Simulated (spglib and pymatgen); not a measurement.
TbGaNi: orthorhombic, a = 6.8827 Å, b = 4.3166 Å, c = 7.1797 Å, α = 90.00°, β = 90.00°, γ = 90.00°.

Task: Give the spacings of the planes (1 -1 2) and (322) and the angle between them.

Result: d(1 -1 2) = 2.562 Å, d(322) = 1.440 Å, angle between normals 82.9°; both lie in the zone [-6 4 5].

Task: Compute d for (-1 2 3) and (2 1 -2) and their interplanar angle.

Result: d(-1 2 3) = 1.561 Å, d(2 1 -2) = 2.153 Å, angle between normals 99.9°; both lie in the zone [-7 4 -5].

Task: Give the spacings of the planes (301) and (1 -1 2) and the angle between them.

Result: d(301) = 2.185 Å, d(1 -1 2) = 2.562 Å, angle between normals 55.1°; both lie in the zone [1 -5 -3].

Structure: Materials Project mp-1103670, relaxed with DFT. Worked out with spglib and pymatgen to 0.01 Å.
